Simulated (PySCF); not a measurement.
Donors bound to Ga(H)3. Isolated molecules, 0 K electronic values unless said otherwise. One relaxed conformer stands for each flexible species; it need not be the lowest. Strings in code marks are SMILES.

The charge on the central atom (meta-Löwdin) from two functionals at the same geometries (PBE0-D3(BJ)/def2-SVP), both in PySCF: PBE-D3(BJ)/def2-TZVP and PBE0-D3(BJ)/def2-TZVP. 

```csv
species,PBE-D3(BJ)/def2-TZVP (e),PBE0-D3(BJ)/def2-TZVP (e)
adduct with NH3 ([Ga(H)3(NH3)]),-0.05,0.01
adduct with H2O ([Ga(H)3(H2O)]),0.05,0.11
adduct with N(CH3)3 ([Ga(H)3(N(CH3)3)]),-0.06,0.00
adduct with O(CH3)2,0.03,0.09
adduct with CO ([Ga(H)3(CO)]),-0.10,-0.05
adduct with pyridine,-0.06,0.01
adduct with NCH,-0.02,0.04
adduct with CH3CN ([Ga(H)3(CH3CN)]),-0.03,0.03
adduct with H2S ([Ga(H)3(H2S)]),-0.06,0.00
adduct with S(CH3)2 ([Ga(H)3(S(CH3)2)]),-0.11,-0.05
```

Over these rows, drawn at random from the members with no instability flagged (it was tested for open shells, ions and some series alone), PBE minus PBE0-D3(BJ): mean -0.06 e, from -0.06 e to -0.05 e.
